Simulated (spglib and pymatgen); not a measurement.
# CaFe(SiO$_{3}$)$_{2}$ in C2/c

Space group C2/c (No. 15); a = 9.9752 Å, b = 9.1545 Å, c = 5.3343 Å, α = γ = 90.00°, β = 105.38°

```
atom  site  symmetry       x       y       z
----  ----  --------  ------  ------  ------
Ca      4e         2  0.0000  0.7016  0.2500
Fe      4e         2  0.0000  0.0918  0.2500
Si      8f         1  0.2121  0.4078  0.2631
O       8f         1  0.1192  0.0914  0.6539
O       8f         1  0.1353  0.2548  0.1752
O       8f         1  0.3493  0.0166  0.5014
```

Task: Generate every atomic position in the conventional cell.

Result: 40 atoms, in fractional coordinates:

```csv
atom,x,y,z
Ca,0.0000,0.2984,0.7500
Ca,0.0000,0.7016,0.2500
Ca,0.5000,0.2016,0.2500
Ca,0.5000,0.7984,0.7500
Fe,0.0000,0.0918,0.2500
Fe,0.0000,0.9082,0.7500
Fe,0.5000,0.4082,0.7500
Fe,0.5000,0.5918,0.2500
Si,0.2121,0.4078,0.2631
Si,0.2121,0.5922,0.7631
Si,0.2879,0.0922,0.7369
Si,0.2879,0.9078,0.2369
Si,0.7121,0.0922,0.7631
Si,0.7121,0.9078,0.2631
Si,0.7879,0.4078,0.2369
Si,0.7879,0.5922,0.7369
O,0.1192,0.0914,0.6539
O,0.1192,0.9086,0.1539
O,0.3808,0.4086,0.3461
O,0.3808,0.5914,0.8461
O,0.6192,0.4086,0.1539
O,0.6192,0.5914,0.6539
O,0.8808,0.0914,0.8461
O,0.8808,0.9086,0.3461
O,0.1353,0.2548,0.1752
O,0.1353,0.7452,0.6752
O,0.3647,0.2452,0.8248
O,0.3647,0.7548,0.3248
O,0.6353,0.2452,0.6752
O,0.6353,0.7548,0.1752
O,0.8647,0.2548,0.3248
O,0.8647,0.7452,0.8248
O,0.1507,0.4834,0.4986
O,0.1507,0.5166,0.9986
O,0.3493,0.0166,0.5014
O,0.3493,0.9834,0.0014
O,0.6507,0.0166,0.9986
O,0.6507,0.9834,0.4986
O,0.8493,0.4834,0.0014
O,0.8493,0.5166,0.5014
```

Coordinates from mp-18890 of the Materials Project (computed, not measured). Analysis: spglib and pymatgen, 0.01 Å.
